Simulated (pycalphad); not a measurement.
An equivalent pycalphad script:

```python
from pycalphad import Database, equilibrium, calculate, variables as v
import numpy as np
db = Database('COST507.tdb')
comps = ['MG', 'ZN', 'CU', 'VA']
phases = ['BCC_B2', 'CUMG2', 'CUZN_GAMMA', 'FCC_A1', 'HCP_A3', 'HCP_ZN', 'LAVES_C14', 'LAVES_C15', 'LAVES_C36', 'LIQUID', 'MG2ZN11', 'MG2ZN3', 'MG7ZN3', 'MGZN', 'MGZN2']
eq = equilibrium(db, comps, phases, {v.X('ZN'): 0.0382, v.X('CU'): 0.0952, v.T: np.arange(1050, 349, -25), v.P: 101325, v.N: 1}, output=['HM', 'SM'])
```

All values are pycalphad results on the COST 507 light-alloy database (1999) (1 atm), not direct measurements. The data set is of 1999 and partly superseded. Phase fractions are per mole of atoms. Diffusion is slow at the low end, where real alloys seldom reach equilibrium.

Results at three of the temperatures:

```
T = 650.00 K, P = 101325 Pa, N = 1 mol of atoms
G = -29171 J/mol, H = 5986 J/mol, S = 54.09 J/(mol K)  (SER reference)
chemical potentials (J/mol): Mg -25295, Zn -58106, Cu -52840
phase             fraction      x(Mg)      x(Zn)      x(Cu)
HCP_A3              0.7160     0.9960     0.0038   0.000128
CUMG2               0.1754     0.6667       none     0.3333
LAVES_C15           0.1087     0.3365     0.3262     0.3373
```

```
T = 575.00 K, P = 101325 Pa, N = 1 mol of atoms
G = -25244 J/mol, H = 3837 J/mol, S = 50.58 J/(mol K)  (SER reference)
chemical potentials (J/mol): Mg -21407, Zn -52771, Cu -49128
phase             fraction      x(Mg)      x(Zn)      x(Cu)
HCP_A3              0.7130     0.9974     0.0025   3.63e-05
CUMG2               0.1788     0.6667       none     0.3333
LAVES_C15           0.1082     0.3348     0.3363     0.3289
```

```
T = 525.00 K, P = 101325 Pa, N = 1 mol of atoms
G = -22778 J/mol, H = 2442 J/mol, S = 48.04 J/(mol K)  (SER reference)
chemical potentials (J/mol): Mg -18967, Zn -49395, Cu -46793
phase             fraction      x(Mg)      x(Zn)      x(Cu)
HCP_A3              0.7112     0.9982     0.0018   1.29e-05
CUMG2               0.1811     0.6667       none     0.3333
LAVES_C15           0.1077     0.3341     0.3427     0.3232
```

Changes of the phase set, refined by bisection:

| T (K) | phases above | phases below |
|---|---|---|
| 804.7 | LIQUID | HCP_A3 + LIQUID |
| 728.4 | HCP_A3 + LIQUID | CUMG2 + HCP_A3 + LIQUID |
| 713.5 | CUMG2 + HCP_A3 + LIQUID | CUMG2 + HCP_A3 + LAVES_C15 |

Database names, with the compositions (at.%) that they take in these runs: CUMG2: Mg 67 Cu 33; LAVES_C15: Zn 32-36 Mg 33 Cu 30-34. HCP_A3 is hcp. An entry "none" or "no" means that the model of the phase leaves that element out.
